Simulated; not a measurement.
This concerns the energy of the reaction as written. Reaction: 1/4 cell B + 3/4 OH (gas) → cell A. Negative: the products are lower in energy.

Cell A: a slab of TaN (rock salt, Fm-3m) cut along (100), 10 atoms, square cell of 3.12 Å (9.8 Å²), symmetry Cm within 0.02 Å, 9.4 Å thick under 16 Å of vacuum, in-plane vectors held at the crystal's; planes from bottom to top: TaN × 4 | O | H, its two faces unlike (dipole correction applied); added, foreign or displaced atoms, above the top plane: OH bound through O to 1 Ta at 1.93 Å; partly filled levels (a metallic host or states in the gap) with PBE; spin state with PBE: no moments, k-point mesh 9×9×1.
```
CELL_PARAMETERS angstrom
      3.12346     0.00000     0.00000
      0.00000     3.12346     0.00000
      0.00000     0.00000    25.74823
ATOMIC_POSITIONS crystal
  Ta 0.99199 0.99199 0.31977
  N  0.49220 0.49220 0.30491
  N  0.99381 0.99381 0.40094
  Ta 0.49364 0.49364 0.39707
  Ta 0.99056 0.99056 0.48879
  N  0.48975 0.48975 0.48371
  N  0.99555 0.99555 0.57342
  Ta 0.49676 0.49676 0.57513
  O  0.49352 0.49352 0.65025
  H  0.68666 0.68666 0.66850
```

Cell B: a slab of TaN (rock salt, Fm-3m) cut along (100), 34 atoms, square cell of 6.25 Å (39.0 Å²), symmetry Cm within 0.02 Å, 9.6 Å thick under 16 Å of vacuum, in-plane vectors held at the crystal's; planes from bottom to top: Ta4N4 × 4 | O | H, its two faces unlike (dipole correction applied); added, foreign or displaced atoms, above the top plane: OH bound through O to 1 Ta at 1.97 Å; partly filled levels (a metallic host or states in the gap) with PBE; spin state with PBE: no moments, k-point mesh 4×4×1.
```
CELL_PARAMETERS angstrom
      6.24692     0.00000     0.00000
      0.00000     6.24692     0.00000
      0.00000     0.00000    25.74823
ATOMIC_POSITIONS crystal
  Ta 0.00398 0.00398 0.31670
  N  0.24906 0.24906 0.29937
  N  0.01151 0.01151 0.39758
  Ta 0.25732 0.25732 0.39338
  Ta 0.99027 0.99027 0.48541
  N  0.23861 0.23861 0.48023
  N  0.99768 0.99768 0.57056
  Ta 0.26006 0.26006 0.57354
  Ta 0.00907 0.49961 0.31744
  N  0.25395 0.75216 0.30421
  N  0.98328 0.48327 0.39876
  Ta 0.23603 0.73690 0.39447
  Ta 0.01371 0.51538 0.48514
  N  0.26752 0.76598 0.48057
  N  0.99251 0.49483 0.57286
  Ta 0.24713 0.73953 0.56234
  Ta 0.49961 0.00907 0.31744
  N  0.75216 0.25395 0.30421
  N  0.48327 0.98328 0.39876
  Ta 0.73690 0.23603 0.39447
  Ta 0.51538 0.01371 0.48514
  N  0.76598 0.26752 0.48057
  N  0.49483 0.99251 0.57286
  Ta 0.73953 0.24713 0.56234
  Ta 0.49438 0.49438 0.31790
  N  0.75009 0.75009 0.30750
  N  0.51038 0.51038 0.40096
  Ta 0.76071 0.76071 0.39631
  Ta 0.48702 0.48702 0.48925
  N  0.73562 0.73562 0.48222
  N  0.50546 0.50546 0.58081
  Ta 0.74137 0.74137 0.56324
  O  0.24381 0.24381 0.64969
  H  0.33404 0.33404 0.67104
```

Reference: an isolated OH molecule (doublet) in a box of 11 × 11 × 13 Å.

Plane-wave PAW calculations with the program, its default PAW set, cutoff 420 eV, 500 eV for r2SCAN. The structures are at rest with PBE, within the held lattices; other levels are single points on them. Neutral cells; Fermi-Dirac smearing of at most 0.05 eV in the solids, energies taken to zero width. The lattices are those relaxed with PBE, so at other levels the solids can be strained, which adds to the spread. Larger cells are relaxed from a start prepared with the learned potential CHGNet, on a coarser mesh till forces fall under 0.03 eV/Å, which some starts already meet. A dispersion term (D3(BJ), or D4 for r2SCAN) was computed beside these levels and is taken off wherever the name lacks it. Static lattices, no vibrational contributions. The structures are the rest points that the relaxations reached, not proven lowest. Spin-orbit coupling is left out. No correction for cell size. The cells' k-point meshes differ in density, so the last digit is unsettled. Cell A has symmetry Cm within 0.02 Å and got no random move, so less symmetric positions, which may lie lower, weren't tried. Cell B has symmetry Cm within 0.02 Å and got no random move, so less symmetric positions, which may lie lower, weren't tried.

Task: What is the computed value (r2SCAN)?

Result: -3.22 eV, for 1/4 cell B + 3/4 OH (gas) → cell A.

Task: What do the other levels give, and how wide is the spread?

Result: 
```csv
Method,value (eV),less r2SCAN
PBE,-3.22,0.00
```

The levels shown span only 0.00 eV, too little to tell them apart.
